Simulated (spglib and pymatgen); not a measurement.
Space group P4/nmm, origin choice 1 (No. 129); a = b = 3.7200 Å, c = 6.7700 Å, α = β = γ = 90.00°

```csv
atom,site,symmetry,x,y,z
Er,2c,4mm,0.5000,0.0000,0.2269
S,2c,4mm,0.0000,0.5000,0.3554
F,2a,-4m2,0.0000,0.0000,0.0000
```

### Question
Compute the powder pattern for Cu Kα radiation (λ = 1.54184 Å).

### Answer
Simulated powder pattern, Cu Kα, λ = 1.54184 Å (kinematic, ideal powder, no thermal factors, no anomalous dispersion; the 30 strongest lines at most, above 1 %, up to 2θ = 90°):

| 2θ (°) | I/Imax (%) | hkl |
|---|---|---|
| 13.08 | 3.7 | (001) |
| 26.33 | 31 | (002) |
| 27.36 | 100 | (101) |
| 34.08 | 49 | (110) |
| 35.87 | 17 | (102) |
| 43.57 | 54 | (112) |
| 47.10 | 33 | (103) |
| 48.97 | 26 | (200) |
| 53.50 | 3.1 | (113) |
| 54.19 | 3.5 | (004) |
| 56.45 | 16 | (202) |
| 57.00 | 28 | (211) |
| 60.06 | 6.7 | (104) |
| 62.17 | 6.3 | (212) |
| 65.59 | 4.4 | (114) |
| 69.41 | 1.7 | (005) |
| 70.30 | 20 | (213) |
| 71.77 | 7.9 | (220) |
| 74.59 | 7.6 | (105) |
| 76.03 | 4.9 | (204) |
| 77.93 | 6.6 | (222) |
| 78.40 | 5.6 | (301) |
| 79.64 | 2.8 | (115) |
| 81.05 | 5.7 | (214) |
| 81.89 | 8.4 | (310) |
| 82.92 | 1.4 | (302) |
| 87.86 | 14 | (312) |
| 89.54 | 3.5 | (205) |

The structure is the DFT-relaxed one (GGA, GGA+U or r2SCAN) of Materials Project entry mp-10932. Analysis: spglib and pymatgen, 0.01 Å.
